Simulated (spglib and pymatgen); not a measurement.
# LaGaO3: one structure

```cif
data_Ga6La6O18
_chemical_formula_sum 'La6 Ga6 O18'
_space_group_name_H-M_alt 'R3c :H'
_space_group_IT_number 161
_space_group_name_Hall 'R 3 -2"c'
_cell_length_a 5.59538
_cell_length_b 5.59538
_cell_length_c 13.46448
_cell_angle_alpha 90.000
_cell_angle_beta 90.000
_cell_angle_gamma 120.000
loop_
_atom_site_label
_atom_site_type_symbol
_atom_site_symmetry_multiplicity
_atom_site_Wyckoff_symbol
_atom_site_fract_x
_atom_site_fract_y
_atom_site_fract_z
_atom_site_occupancy
La1 La 6 a 0.00000 0.00000 0.24822 1
Ga1 Ga 6 a 0.00000 0.00000 0.49639 1
O1 O 18 b 0.23736 0.33523 0.07782 1
```

Task: With the formal charges La +3, Ga +3, O -2, give the electrostatic site potentials and the Ewald energy per formula unit.

Result: Ewald energy -163.66 eV per LaGaO3 (-15791 kJ/mol). Potentials: La (6a) -28.10 V, Ga (6a) -36.73 V, O (18b) 22.14 V (zero of potential: the cell average). This is the point-charge term alone, without repulsion, polarisation or covalency.

Structure: Materials Project mp-1078871, relaxed with DFT. By spglib and pymatgen, symprec 0.01 Å.
